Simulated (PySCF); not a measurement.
Gas-phase reaction: Hg + I2 → HgI2

Energies from PySCF, thermal terms from the rigid-rotor harmonic-oscillator model, ideal gas at 1 bar. † marks an energy on the PBE0/def2-TZVP geometry and frequencies. CCSD(T) freezes the core. All species are closed-shell singlets. B3LYP is the form with VWN-RPA correlation. Hg, I: scalar-relativistic def2 core potential, no spin-orbit coupling. CCSD(T) isn't extrapolated to the basis-set limit; its ΔH°(298 K) is -107.6 kJ in def2-SVP and -121.3 kJ in def2-TZVPP. The harmonic model lacks anharmonicity and excited electronic states, which grow with temperature; levels with a mode under 35 cm⁻¹ are left out. Soft modes under 120 cm⁻¹ make the harmonic entropy rough for HgI2.

ΔH° and ΔS° at 298 K: B3LYP/def2-TZVP† -104 kJ, -106 J/K; CCSD(T)/def2-SVP† -108 kJ, -106 J/K; CCSD(T)/def2-TZVPP† -121 kJ, -106 J/K; HF/def2-TZVP† -144 kJ, -106 J/K.

Q: With the heat capacities included, give log10 K (1 bar) at 600, 1000, 1200, 1400, 1800 K from B3LYP/def2-TZVP†, CCSD(T)/def2-SVP†, CCSD(T)/def2-TZVPP†, HF/def2-TZVP†.

A: 
```csv
T (K),B3LYP/def2-TZVP†,CCSD(T)/def2-SVP†,CCSD(T)/def2-TZVPP†,HF/def2-TZVP†
600,3.5,3.8,5.0,7.0
1000,0.0,0.2,0.9,2.1
1200,-0.9,-0.7,-0.1,0.9
1400,-1.5,-1.4,-0.9,0.0
1800,-2.3,-2.2,-1.8,-1.2
```
